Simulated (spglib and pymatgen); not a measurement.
Simulated powder pattern, Cu Kα, λ = 1.54184 Å (kinematic, ideal powder, no thermal factors, no anomalous dispersion; the 14 strongest lines at most, above 1 %, up to 2θ = 90°):

| 2θ (°) | I/Imax (%) |
|---|---|
| 18.93 | 10 |
| 31.12 | 100 |
| 31.25 | 54 |
| 38.41 | 7.2 |
| 44.39 | 18 |
| 44.78 | 33 |
| 55.29 | 21 |
| 55.53 | 43 |
| 64.89 | 19 |
| 65.18 | 9.0 |
| 73.43 | 8.1 |
| 73.99 | 7.5 |
| 74.06 | 9.9 |
| 82.28 | 8.8 |

### Question
Which structure gives this pattern?
A) Sr2MnMoO6, P4₂/n, origin choice 1 (No. 86), a = b = 8.0961 Å, c = 8.1624 Å, α = β = γ = 90.00°
B) Sr2TaMnO6, Fm-3m (No. 225), a = b = c = 8.0350 Å, α = β = γ = 90.00°
C) Sr2MgMoO6, Fm-3m (No. 225), a = b = c = 8.0030 Å, α = β = γ = 90.00°
D) Sr2CoMoO6, I4/mmm (No. 139), a = b = 5.4803 Å, c = 8.3303 Å, α = β = γ = 90.00°

### Answer
A, Sr2MnMoO6, P4₂/n, origin choice 1 (No. 86), a = b = 8.0961 Å, c = 8.1624 Å, α = β = γ = 90.00°

Other candidates: Sr2TaMnO6, DFT-relaxed, Materials Project mp-1218683; Sr2MgMoO6, DFT-relaxed, Materials Project mp-1206730; Sr2CoMoO6, DFT-relaxed, Materials Project mp-560723.

Coordinates from mp-705116 of the Materials Project (computed, not measured). By spglib and pymatgen, symprec 0.01 Å.
